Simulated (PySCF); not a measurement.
Gas-phase reaction: 2 In2O + 4 FO → 4 InF + 3 O2

Method: PySCF energies (xtb for GFN2) plus ideal-gas RRHO corrections (1 bar). † marks an energy on the PBE0/def2-TZVP geometry and frequencies; other levels use their own. MP2 and CCSD(T) freeze the core. Open shells (unrestricted): FO (multiplicity 2, electronic degeneracy 4), O2 (multiplicity 3); the rest are closed-shell singlets. GFN2 has no spin-polarisation term. Spin-orbit splitting is ignored; it lowers the true energy and changes the entropy of FO. In: scalar-relativistic def2 core potential, no spin-orbit coupling. MP2 isn't extrapolated to the basis-set limit; its ΔH°(298 K) is -1337.7 kJ in def2-SVP and -1315.8 kJ in def2-TZVPP. CCSD(T) isn't extrapolated to the basis-set limit; its ΔH°(298 K) is -1213.1 kJ in def2-SVP and -1201.8 kJ in def2-TZVPP. The harmonic model lacks anharmonicity and excited electronic states, which grow with temperature; levels with a mode under 35 cm⁻¹ are left out. Soft modes under 120 cm⁻¹ make the harmonic entropy rough for In2O. Warning, large T1 diagnostic: In2O (CCSD(T)/def2-TZVPP†).

| level | ΔE electronic, kJ | ΔH°(298 K), kJ | ΔS°(298 K), J/K | ΔG°(1200 K), kJ |
|---|---|---|---|---|
| BLYP/def2-TZVP† | -1214 | -1213 | 83 | -1302 |
| CCSD(T)/def2-SVP† | -1214 | -1213 | 83 | -1302 |
| CCSD(T)/def2-TZVPP† | -1203 | -1202 | 83 | -1291 |
| GFN2-xTB | -1090 | -1091 | 110 | -1214 |
| HF/def2-TZVP† | -1224 | -1223 | 83 | -1312 |
| MP2/def2-SVP† | -1339 | -1338 | 83 | -1427 |
| PBE0/def2-TZVP | -1241 | -1240 | 83 | -1329 |
| LDA/def2-TZVP† | -1222 | -1221 | 83 | -1310 |
| ωB97M-V/def2-TZVP† | -1223 | -1222 | 83 | -1311 |
ΔH° is lowest at MP2/def2-SVP† and highest at GFN2-xTB. No reference value is set beside these.
